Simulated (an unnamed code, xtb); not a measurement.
One start, two levels: [Si(Me)3Cl]+ (intended: bonds 1 Cl–Si, 9 C–H, 3 C–Si), flat 2D drawing taken as the geometry.

```xyz
14

C     -0.3829    -1.3390     1.4437
Si    -0.4852     0.0880     0.1339
C     -0.5876     1.5150    -1.1759
C      1.3567    -0.2462    -0.3741
Cl    -2.3271     0.4221     0.6419
H     -0.3256    -2.1376     2.1767
H     -1.4144    -1.1518     1.7282
H      0.6479    -1.6221     1.2507
H     -0.6449     2.3141    -1.9095
H     -1.6184     1.7020    -0.8916
H      0.4292     1.4266    -1.5477
H      2.3875    -0.4332    -0.6584
H      1.4255     0.5242    -1.1369
H      1.5393    -1.0621     0.3191
```
Charge +1, spin multiplicity 2.

With GFN2-xTB as run in xtb the first stationary point (minimum) lies 261.7 kcal/mol below the start; the intended bonds are there; point group Cs.

Question: What does PBE0/def2-TZVP, unrestricted in the unnamed code give from the same start?

Answer: A different structure: the first stationary point (very flat minimum (lowest mode 15 cm⁻¹; its symmetry is not resolved)) lies 274.8 kcal/mol below the start; it ends as a complex of C2H6ClSi + CH3 (closest contact C1···H14 2.3 Å, total charge +1); point group C1.
Bonds (Å): C1–H6 1.082, C1–H7 1.082, C1–H8 1.082, Si2–C3 1.819, Si2–C4 1.809, Si2–Cl5 1.976, C3–H9 1.093, C3–H10 1.098, C3–H11 1.092, C4–H12 1.091, C4–H13 1.093, C4–H14 1.112; angles (°): H6–C1–H7 119.4, H6–C1–H8 119.2, H7–C1–H8 119.2, C3–Si2–C4 125.4, C3–Si2–Cl5 116.7, C4–Si2–Cl5 117.9, Si2–C3–H9 110.7, Si2–C3–H10 108.5, Si2–C3–H11 111.1, H9–C3–H10 107.2, H9–C3–H11 110.5, H10–C3–H11 108.6, Si2–C4–H12 111.9, Si2–C4–H13 110.9 (the first ones only); closest contact between the pieces: C1···H14 2.34. The run left the plane of its flat start without a push: numerical noise or an electronic solution of lower symmetry broke it.
GFN2-xTB: This xTB method has no spin polarisation; the multiplicity only sets the occupations.
PBE0: Another start of this set ends 20.6 kcal/mol lower at this level (the intended structure, bonds 1 Cl–Si, 9 C–H, 3 C–Si; Cs).
PBE0: <S²> = 0.75.
PBE0: Which piece holds the charge and spin is not read from the run.
PBE0: Distances between the pieces and their soft modes are only loosely converged. Bonds are judged by distance (1.2 times the sum of covalent radii, 1.32 for bridging hydrogen, 1.5 where pieces are held stiffly; atoms across a flat four-ring of two O, N, S or halogen bridges, and doubly bridged s-block atoms, are not joined).
